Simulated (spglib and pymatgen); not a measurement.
Space group P-62m (No. 189); a = b = 6.9185 Å, c = 3.2460 Å, α = β = 90.00°, γ = 120.00°

```csv
atom,site,symmetry,x,y,z
Hf,3g,m2m,0.4007,0.4007,0.5000
Ga,3f,m2m,0.0000,0.2653,0.0000
Co,2c,-6..,0.3333,0.6667,0.0000
Co,1b,-62m,0.0000,0.0000,0.5000
```

The cell is strained by +2 % along [010]; perpendicular directions and fractional coordinates are kept.

Q: Give the symmetry of the changed crystal and its independent sites.

A: Orthorhombic, point group mm2 (order 4, from 12), Pearson symbol oS18. (No energy is implied.) Sites in one of the equivalent settings:

Space group Amm2 (No. 38); a = 3.246 Å, b = 11.983 Å, c = 7.057 Å, α = β = γ = 90.00°

```csv
atom,site,symmetry,x,y,z
Hf,4e,m..,0.5000,0.2997,0.2997
Hf,2b,mm2,0.5000,0.5000,0.9007
Ga,4d,m..,0.0000,0.1327,0.1326
Ga,2a,mm2,0.0000,0.0000,0.7347
Co,4d,m..,0.0000,0.3333,0.0000
Co,2b,mm2,0.5000,0.5000,0.5000
```

The structure is the DFT-relaxed one (GGA, GGA+U or r2SCAN) of Materials Project entry mp-1095158. By spglib and pymatgen, symprec 0.01 Å.
